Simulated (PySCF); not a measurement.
Gas-phase reaction: 3 GeH3F + 2 GeH2 → GeHF3 + 2 Ge2H6

Computed with PySCF and rigid-rotor harmonic-oscillator thermochemistry at 1 bar. † marks an energy on the PBE0/def2-TZVP geometry and frequencies; other levels use their own. MP2 and CCSD(T) freeze the core. 6-31G* has spherical d functions here. All species are closed-shell singlets. B3LYP is the form with VWN-RPA correlation. Ge: all electrons, no relativistic terms. GeH2, GeHF3: computed as isolated molecules; such fragments, hydroxides, amides, oligomers or adducts are transient or little studied in the gas. MP2 isn't extrapolated to the basis-set limit; its ΔH°(298 K) is -439.1 kJ in def2-SVP and -459.1 kJ in def2-TZVPP. CCSD(T) isn't extrapolated to the basis-set limit; its ΔH°(298 K) is -400.8 kJ in def2-SVP and -429.5 kJ in def2-TZVPP. The harmonic model lacks anharmonicity and excited electronic states, which grow with temperature; levels with a mode under 35 cm⁻¹ are left out. Internal rotation in Ge2H6 is treated as a harmonic vibration of one conformer, which makes the entropy rough.

ΔH° and ΔS° at 298 K: B3LYP/6-31G* -375 kJ, -300 J/K; CCSD(T)/def2-SVP† -401 kJ, -302 J/K; CCSD(T)/def2-TZVPP† -430 kJ, -302 J/K; MP2/def2-TZVPP† -459 kJ, -302 J/K.

Task: With the heat capacities included, give log10 K (1 bar) at 600, 800, 1200, 1800, 2500 K from B3LYP/6-31G*, CCSD(T)/def2-SVP†, CCSD(T)/def2-TZVPP†, MP2/def2-TZVPP†.

Result: 
```tsv
T (K)	B3LYP/6-31G*	CCSD(T)/def2-SVP†	CCSD(T)/def2-TZVPP†	MP2/def2-TZVPP†
600	17.2	19.3	21.8	24.4
800	9.3	10.8	12.7	14.6
1200	1.5	2.5	3.7	5.0
1800	-3.5	-2.9	-2.0	-1.2
2500	-6.1	-5.7	-5.1	-4.5
```
